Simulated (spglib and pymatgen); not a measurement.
Space group Cmmm (No. 65); a = 4.1404 Å, b = 21.6460 Å, c = 4.1278 Å, α = 90.00°, β = 90.00°, γ = 90.00°

```
atom  site  symmetry       x       y       z
----  ----  --------  ------  ------  ------
Gd      4j       m2m  0.5000  0.3316  0.5000
Ni      4i       m2m  0.0000  0.3898  0.0000
Ge      4i       m2m  0.0000  0.2834  0.0000
Ge      4j       m2m  0.5000  0.0572  0.5000
Ge      4i       m2m  0.0000  0.0573  0.0000
```

**Question.** Which reflections appear in the electron diffraction pattern down [210]?

**Answer.** one of each Friedel pair, out to 0.71 1/Å (kinematic intensities, thin crystal, no double diffraction; above 0.5 % of the strongest):

| hkl | g (1/Å) | d (Å) | I (%) |
|---|---|---|---|
| 002 | 0.485 | 2.064 | 100 |
| 2 -4 0 | 0.517 | 1.934 | 1.6 |
| 2 -4 1 | 0.571 | 1.751 | 0.9 |
| 2 -4 -1 | 0.571 | 1.751 | 0.9 |
| 2 -4 2 | 0.709 | 1.411 | 0.9 |
| 2 -4 -2 | 0.709 | 1.411 | 0.9 |

Coordinates from mp-1079303 of the Materials Project (computed, not measured). Analysis: spglib and pymatgen, 0.01 Å.
